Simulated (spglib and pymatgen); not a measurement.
SmSbPd in P6₃/mmc

Space group P6₃/mmc (No. 194); a = b = 4.597 Å, c = 7.849 Å, α = β = 90.00°, γ = 120.00°

| atom | site | symmetry | x | y | z |
|---|---|---|---|---|---|
| Sm | 2a | -3m. | 0.0000 | 0.0000 | 0.0000 |
| Sb | 2d | -6m2 | 0.6667 | 0.3333 | 0.2500 |
| Pd | 2c | -6m2 | 0.3333 | 0.6667 | 0.2500 |

Task: What layers does a cut along (110) meet, and what is the surface unit cell?

Result: Surface mesh 7.849 Å × 7.962 Å, angle 90.0°, area 62.49 Å². The stacking repeats (up to a lateral shift) every 2.299 Å. Layers (atoms within 0.1 Å grouped), per mesh:

```csv
layer,height (Å),atoms,gap to next (Å)
1,0.00,Sm2 Pd2 Sb2,2.30
```

The structure is the DFT-relaxed one (GGA, GGA+U or r2SCAN) of Materials Project entry mp-1019103. Analysis: spglib and pymatgen, 0.01 Å.
